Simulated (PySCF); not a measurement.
Gas-phase reaction: 2 GeH2 + Si2H5 + 3 H ⇌ 2 H3SiGeH3

Energies from PySCF (xtb for GFN2), thermal terms from the rigid-rotor harmonic-oscillator model, ideal gas at 1 bar. † marks an energy on the PBE0/def2-TZVP geometry and frequencies; other levels use their own. MP2 and CCSD(T) freeze the core. 6-31G* has spherical d functions here. Open shells (unrestricted): Si2H5 (multiplicity 2), H (multiplicity 2); the rest are closed-shell singlets. GFN2 has no spin-polarisation term. Ge: all electrons, no relativistic terms. GeH2, Si2H5: computed as isolated molecules; such fragments, hydroxides, amides, oligomers or adducts are transient or little studied in the gas. MP2 isn't extrapolated to the basis-set limit; its ΔH°(298 K) is -1121.1 kJ in def2-SVP and -1167.4 kJ in def2-TZVPP. CCSD(T) isn't extrapolated to the basis-set limit; its ΔH°(298 K) is -1122.0 kJ in def2-SVP and -1172.1 kJ in def2-TZVPP. The harmonic model lacks anharmonicity and excited electronic states, which grow with temperature; levels with a mode under 35 cm⁻¹ are left out. Internal rotation in Si2H5, H3SiGeH3 is treated as a harmonic vibration of one conformer, which makes the entropy rough.

| level | ΔE electronic, kJ | ΔH°(298 K), kJ | ΔS°(298 K), J/K | ΔG°(1000 K), kJ |
|---|---|---|---|---|
| CCSD(T)/def2-SVP† | -1189 | -1122 | -491 | -619 |
| CCSD(T)/def2-TZVPP† | -1239 | -1172 | -491 | -669 |
| GFN2-xTB | -1194 | -1125 | -473 | -640 |
| HF/6-31G* | -1004 | -933 | -494 | -425 |
| HF/def2-TZVP† | -1006 | -940 | -491 | -436 |
| M06-2X/def2-TZVP† | -1195 | -1129 | -491 | -625 |
| MP2/def2-TZVPP† | -1234 | -1167 | -491 | -664 |
| PBE0/def2-SVP† | -1212 | -1145 | -491 | -642 |
| r2SCAN/def2-TZVP† | -1236 | -1170 | -491 | -666 |
| ωB97M-V/def2-TZVP† | -1221 | -1154 | -491 | -650 |
| ωB97X-V/def2-TZVP† | -1245 | -1178 | -491 | -674 |
ΔH° is lowest at ωB97X-V/def2-TZVP† and highest at HF/6-31G*. No reference value is set beside these.
